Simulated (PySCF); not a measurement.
Gas-phase reaction: 2 SiH2Cl + Cl2 + 2 SiHCl → 2 H3SiSiCl3

Method: PySCF energies plus ideal-gas RRHO corrections (1 bar). † marks an energy on the PBE0/def2-TZVP geometry and frequencies; other levels use their own. MP2 freezes the core. Open shells (unrestricted): SiH2Cl (multiplicity 2); the rest are closed-shell singlets. B3LYP is the form with VWN-RPA correlation. SiH2Cl, SiHCl, H3SiSiCl3: computed as isolated molecules; such fragments, hydroxides, amides, oligomers or adducts are transient or little studied in the gas. MP2 isn't extrapolated to the basis-set limit; its ΔH°(298 K) is -1094.2 kJ in def2-SVP and -1115.7 kJ in def2-TZVPP. The harmonic model lacks anharmonicity and excited electronic states, which grow with temperature; levels with a mode under 35 cm⁻¹ are left out. Internal rotation in H3SiSiCl3 is treated as a harmonic vibration of one conformer, which makes the entropy rough.

ΔH° and ΔS° at 298 K: B3LYP/def2-TZVP† -982 kJ, -497 J/K; HF/def2-TZVP† -949 kJ, -497 J/K; MP2/def2-SVP† -1094 kJ, -497 J/K; MP2/def2-TZVPP† -1116 kJ, -497 J/K; PBE/def2-SVP -1040 kJ, -496 J/K.

Problem. With the heat capacities included, give log10 K (1 bar) at 800, 1000, 1200, 1400, 1800 K from B3LYP/def2-TZVP†, HF/def2-TZVP†, MP2/def2-SVP†, MP2/def2-TZVPP†, PBE/def2-SVP.

Solution. 
```json
[
 {"T (K)": "800", "B3LYP/def2-TZVP†": "38.8", "HF/def2-TZVP†": "36.6", "MP2/def2-SVP†": "46.1", "MP2/def2-TZVPP†": "47.5", "PBE/def2-SVP": "42.6"},
 {"T (K)": "1000", "B3LYP/def2-TZVP†": "26.2", "HF/def2-TZVP†": "24.5", "MP2/def2-SVP†": "32.1", "MP2/def2-TZVPP†": "33.2", "PBE/def2-SVP": "29.3"},
 {"T (K)": "1200", "B3LYP/def2-TZVP†": "17.9", "HF/def2-TZVP†": "16.5", "MP2/def2-SVP†": "22.8", "MP2/def2-TZVPP†": "23.7", "PBE/def2-SVP": "20.5"},
 {"T (K)": "1400", "B3LYP/def2-TZVP†": "12.1", "HF/def2-TZVP†": "10.8", "MP2/def2-SVP†": "16.2", "MP2/def2-TZVPP†": "17.0", "PBE/def2-SVP": "14.2"},
 {"T (K)": "1800", "B3LYP/def2-TZVP†": "4.3", "HF/def2-TZVP†": "3.4", "MP2/def2-SVP†": "7.6", "MP2/def2-TZVPP†": "8.2", "PBE/def2-SVP": "6.0"}
]
```
